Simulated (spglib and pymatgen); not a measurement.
Ba2Ni3N2: one structure

```
CELL_PARAMETERS angstrom
      7.43253     0.00000     0.00000
      0.00000     5.22326     3.52653
      0.00000    -5.22326     3.52653
ATOMIC_POSITIONS crystal
  Ba 0.59086 0.33371 0.66937
  Ba 0.40914 0.66937 0.33371
  Ba 0.90914 0.83371 0.16937
  Ba 0.09086 0.16937 0.83371
  Ni 0.74220 0.32488 0.17190
  Ni 0.25780 0.17190 0.32488
  Ni 0.75780 0.82488 0.67190
  Ni 0.24220 0.67190 0.82488
  Ni 0.50000 0.02810 0.02810
  Ni 0.00000 0.52810 0.52810
  N  0.72262 0.07023 0.92233
  N  0.27738 0.92233 0.07023
  N  0.77738 0.57023 0.42233
  N  0.22262 0.42233 0.57023
```

Problem. Compute the reciprocal basis b1, b2, b3 (a_i·b_j = 2π δ_ij).

Solution. rows in 1/Å:
```
 0.8454   0.0000   0.0000
 0.0000   0.6015   0.8908
 0.0000  -0.6015   0.8908
```

Zone volume 0.9059 Å⁻³.

Problem. Reduce the Γ-centred 5×6×6 Monkhorst–Pack mesh by symmetry and time reversal: how many points are left?

Solution. 39 of 180.

Structure: Materials Project mp-1228421, relaxed with DFT. Worked out with spglib and pymatgen to 0.01 Å.
